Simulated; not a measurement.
Trial structure: [Ga(Me)2(NH3)]+ (intended: bonds 2 C–Ga, 6 C–H, 1 Ga–N, 3 H–N), positions of C2 and N10 exchanged.

```xyz
13

Ga     0.0158     0.4888     0.1356
C     -0.0439    -1.7052    -0.4380
H      2.4296     0.5229    -0.8574
H      1.7857     2.1825    -0.7943
H      1.2586     1.0760    -2.0848
C     -1.5000     0.6129     1.4883
H     -2.1448    -0.2616     1.3919
H     -2.0827     1.5178     1.3043
H     -1.0931     0.6592     2.5017
N      1.5493     1.1440    -1.0338
H     -0.6670    -1.8763    -1.2303
H     -0.3802    -2.2950     0.3264
H      0.8726    -2.0661    -0.7097
```
Charge +1, spin multiplicity 1.

Task: Where does a relaxation with PBE0/def2-TZVP, restricted as run take it?

Result: After 27 energy evaluations the energy has fallen by 2.20 eV and it is the intended molecule with like atoms exchanged. The end point (Cs): not proven a minimum (small imaginary modes left: 21i cm⁻¹).

Final geometry:
Distances (Å): Ga1–C2 1.931, Ga1–C6 1.930, Ga1–N10 2.113, C2–H11 1.093, C2–H12 1.090, C2–H13 1.093, H3–N10 1.019, H4–N10 1.018, H5–N10 1.019, C6–H7 1.090, C6–H8 1.093, C6–H9 1.093; angles (°): C2–Ga1–C6 149.3, C2–Ga1–N10 105.2, C6–Ga1–N10 105.5, Ga1–C2–H11 110.4, Ga1–C2–H12 110.6, Ga1–C2–H13 110.4, H11–C2–H12 108.6, H11–C2–H13 108.1, H12–C2–H13 108.6, Ga1–C6–H7 110.8, Ga1–C6–H8 110.3, Ga1–C6–H9 110.3, H7–C6–H8 108.6, H7–C6–H9 108.7, H8–C6–H9 108.1, Ga1–N10–H3 111.9, Ga1–N10–H4 112.8, Ga1–N10–H5 111.9, H3–N10–H4 106.9, H3–N10–H5 105.9, H4–N10–H5 107.0.

Bonds are judged by distance (1.2 times the sum of covalent radii, 1.32 for bridging hydrogen, 1.5 where pieces are held stiffly; atoms across a flat four-ring of two O, N, S or halogen bridges, and doubly bridged s-block atoms, are not joined).
